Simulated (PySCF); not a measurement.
Gas-phase reaction: 2 BHCl₂ + NH₃ ⇌ BCl₃.NH₃ + BH₂Cl

Computed with PySCF and rigid-rotor harmonic-oscillator thermochemistry at 1 bar. † marks an energy on the PBE0/def2-TZVP geometry and frequencies. CCSD(T) freezes the core. All species are closed-shell singlets. Adducts (BCl₃.NH₃) have no counterpoise correction, and HF, PBE, BLYP, B3LYP and PBE0 lack dispersion. BCl₃.NH₃, BH₂Cl: computed as isolated molecules; such fragments, hydroxides, amides, oligomers or adducts are transient or little studied in the gas. CCSD(T) isn't extrapolated to the basis-set limit; its ΔH°(298 K) is -87.3 kJ in def2-SVP and -80.0 kJ in def2-TZVPP. The harmonic model lacks anharmonicity and excited electronic states, which grow with temperature; levels with a mode under 35 cm⁻¹ are left out. Internal rotation in BCl₃.NH₃ is treated as a harmonic vibration of one conformer, which makes the entropy rough.

| level | ΔE electronic, kJ | ΔH°(298 K), kJ | ΔS°(298 K), J/K | ΔG°(1400 K), kJ |
|---|---|---|---|---|
| BLYP/def2-TZVP† | -50 | -39 | -163 | 180 |
| CCSD(T)/def2-SVP† | -98 | -87 | -163 | 132 |
| CCSD(T)/def2-TZVPP† | -91 | -80 | -163 | 139 |
| PBE/def2-TZVP† | -79 | -68 | -163 | 151 |
| PBE0/def2-SVP† | -115 | -104 | -163 | 115 |
ΔH° is lowest at PBE0/def2-SVP† and highest at BLYP/def2-TZVP†. No reference value is set beside these.
